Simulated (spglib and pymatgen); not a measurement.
Simulated powder pattern, Cu Kα1, λ = 1.54056 Å (kinematic, ideal powder, no thermal factors, no anomalous dispersion; the 14 strongest lines at most, above 1 %, up to 2θ = 90°):

| 2θ (°) | I/Imax (%) |
|---|---|
| 25.48 | 2.5 |
| 36.34 | 27 |
| 40.81 | 100 |
| 44.91 | 59 |
| 65.39 | 9.8 |
| 68.42 | 21 |
| 71.38 | 29 |
| 77.18 | 13 |
| 88.43 | 8.4 |

### Question
Pick the candidate that matches the pattern.
(A) GeMo3, Pm-3n (No. 223), a = b = c = 4.9400 Å, α = β = γ = 90.00°
(B) Ge3Mo5, I4/mcm (No. 140), a = b = 9.8485 Å, c = 4.9637 Å, α = β = γ = 90.00°
(C) MoSe2, P6₃/mmc (No. 194), a = b = 3.3260 Å, c = 13.8969 Å, α = β = 90.00°, γ = 120.00°
(D) Ge2Mo, I4/mmm (No. 139), a = b = 3.3202 Å, c = 8.1864 Å, α = β = γ = 90.00°

### Answer
A, GeMo3, Pm-3n (No. 223), a = b = c = 4.9400 Å, α = β = γ = 90.00°

Other candidates: Ge3Mo5, DFT-relaxed, Materials Project mp-17094; Ge2Mo, DFT-relaxed, Materials Project mp-10201; MoSe2, DFT-relaxed, Materials Project mp-1018807.

Structure: Materials Project mp-494, relaxed with DFT. Analysis: spglib and pymatgen, 0.01 Å.
